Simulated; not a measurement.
Input for Si(Br)(OH)3 (BrH₃O₃Si), SMILES O[Si](O)(Br)O, PBE0/def2-SVPD. The structure is a stationary point at PBE-D3(BJ)/def2-SVP. The values are those of a single conformer.

Input for the program:
```yaml
crystal:
  periodic: [false, false, false]
  atoms:
    - {symbol: O, position_ang: [0.19220216, -2.01551006, -0.56830681]}
    - {symbol: Si, position_ang: [-0.52603574, -0.67228264, 0.07904907]}
    - {symbol: O, position_ang: [-0.84660610, -0.93644421, 1.68114990]}
    - {symbol: O, position_ang: [-1.94112219, -0.36506836, -0.72255732]}
    - {symbol: Br, position_ang: [0.85881102, 1.09721883, -0.12915860]}
    - {symbol: H, position_ang: [0.51578979, -1.91452516, -1.48047292]}
    - {symbol: H, position_ang: [-0.06396975, -1.00893918, 2.25488434]}
    - {symbol: H, position_ang: [-2.38149667, 0.46894337, -0.48283362]}
basis:
  gaussian:
    orbitals: def2-SVPD
hamiltonian:
  xc: {name: PBE0}
```

It prints:

```
WARN dft: RAYON_NUM_THREADS=1 ignored (pool sized by the plan → 1); use --threads N
Functional definition: PBE0
integrals: 0.11 GiB planned
1469 factors; their error is unknown
mean field: 0.91 GiB planned
mean field evaluation 1: about -84075.2536 eV, gradient 8.0e1 eV
mean field evaluation 2: about -84054.9471 eV, gradient 1.3e2 eV
mean field evaluation 4: about -84086.1268 eV, gradient 3.7e0 eV
mean field evaluation 8: about -84086.1471 eV, gradient 4.5e-2 eV
mean field evaluation 16: about -84086.3842 eV, gradient 1.2e-5 eV
mean field -84086.38418061 eV, -3090.1176228392 hartree, gradient 1.2e-5 eV, S^2 0.000000; 0 other end points of the search recorded, 0 dependent functions left out
reference -84086.38422424 eV, -3090.1176244424 hartree; 38, 38 occupied and 120, 120 virtual orbitals, 1469 factors
Total energy: -84086.38422424 eV, -3090.1176244424 hartree
```

The calculation finished and met its thresholds.
